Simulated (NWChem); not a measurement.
|  | SMILES | formula | geometry optimised at |
|---|---|---|---|
| A | O=BB=O | B2O2 | PBE0/def2-SVP |
| B | ClC(Cl)Br | CHBrCl2 | PBE0/def2-SVP |
| C | O(C[SiH3])[SiH3] | CH8OSi2 | B3LYP/6-31G* (spherical d) |
| D | [Cl][GeH]([Cl])[Cl] | GeHCl3 | PBE0/def2-SVP |

**Question.** Rank by dipole moment, lowest first, as NWChem gives it at B3LYP/STO-3G. Flexible species stand in one conformer each, which need not be the lowest.

**Answer.** A (0.00 D), C (0.79 D), B (1.53 D), D (2.27 D)
